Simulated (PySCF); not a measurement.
Gas-phase reaction: HCN + 2 C₂H₂ (acetylene) + SiH₄ → H₃SiN(CH₃)₂ + 3 C

Energies from PySCF (xtb for GFN2), thermal terms from the rigid-rotor harmonic-oscillator model, ideal gas at 1 bar. † marks an energy on the PBE0/def2-TZVP geometry and frequencies; other levels use their own. MP2 and CCSD(T) freeze the core. 6-31G* has spherical d functions here. Open shells (unrestricted): C (multiplicity 3, electronic degeneracy 9); the rest are closed-shell singlets. GFN2 has no spin-polarisation term. Spin-orbit splitting is ignored; it lowers the true energy and changes the entropy of C. B3LYP is the form with VWN-RPA correlation. MP2 isn't extrapolated to the basis-set limit; its ΔH°(298 K) is 1514.1 kJ in def2-SVP and 1537.0 kJ in def2-TZVPP. CCSD(T) isn't extrapolated to the basis-set limit. The harmonic model lacks anharmonicity and excited electronic states, which grow with temperature; levels with a mode under 35 cm⁻¹ are left out. Internal rotation in H₃SiN(CH₃)₂ is treated as a harmonic vibration of one conformer, which makes the entropy rough.

```
level               ΔE electronic, kJ  ΔH°(298 K), kJ  ΔS°(298 K), J/K  ΔG°(1600 K), kJ
------------------  -----------------  --------------  ---------------  ---------------
B3LYP/6-31G*                     1431            1448               -9             1454
BLYP/def2-TZVP†                  1555            1569               -4             1564
CCSD(T)/def2-SVP†                1423            1437               -4             1432
GFN2-xTB                         1997            2009               -9             2012
HF/6-31G*                         940             954               -1              942
M06-2X/def2-TZVP†                1473            1487               -4             1482
MP2/def2-SVP†                    1500            1514               -4             1509
PBE0/def2-QZVP†                  1467            1481               -4             1476
PBE0/def2-SVP†                   1459            1472               -4             1467
LDA/def2-TZVP†                   1662            1676               -4             1671
ωB97X-V/def2-TZVP†               1436            1450               -4             1444
```
ΔH° is lowest at HF/6-31G* and highest at GFN2-xTB. No reference value is set beside these.
